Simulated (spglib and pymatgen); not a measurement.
```
Li(Mo3S4)2
1.0
    4.69124     2.70849     3.62941
   -4.69124     2.70849     3.62941
    0.00000    -5.41697     3.62941
Li Mo S
1 6 8
Cartesian
  4.69124   2.70849   3.62941
  0.67052  -1.42334   6.62397
 -0.67052   1.42334   4.26427
  0.89739   1.29235   6.62397
 -0.89739  -1.29235   4.26427
 -1.56790   0.13098   6.62397
  1.56790  -0.13098   4.26427
  0.00000   0.00000   8.48248
  0.00000   0.00000   2.40576
 -1.17647   2.55838   6.36374
  1.17647  -2.55838   4.52450
 -1.62739  -2.29804   6.36374
  1.62739   2.29804   4.52450
  2.80386  -0.26034   6.36374
 -2.80386   0.26034   4.52450
```

Question: Compute the reciprocal basis b1, b2, b3 (a_i·b_j = 2π δ_ij).

Answer: rows in 1/Å:
```
 0.6697   0.3866   0.5771
-0.6697   0.3866   0.5771
 0.0000  -0.7733   0.5771
```

Zone volume 0.8965 Å⁻³.

Question: How many irreducible k-points remain of a Γ-centred 7×7×7 mesh, with time reversal?

Answer: 60 of 343.

Question: Which high-symmetry points and path would a band plot use?

Answer: One answer among several that fit: the path of Hinuma et al. (seekpath, lattice type hR2): Γ–L, L–T, T–P_0, P_2–Γ, Γ–F.

| point | k1 | k2 | k3 |
|---|---|---|---|
| Γ | 0.0000 | 0.0000 | 0.0000 |
| L | 0.5000 | 0.0000 | 0.0000 |
| T | 0.5000 | -0.5000 | 0.5000 |
| P_0 | 0.4659 | -0.5341 | 0.4659 |
| P_2 | 0.4659 | 0.4659 | 0.4659 |
| F | 0.5000 | -0.5000 | 0.0000 |

Coordinates from mp-1103834 of the Materials Project (computed, not measured). Analysis: spglib and pymatgen, 0.01 Å.
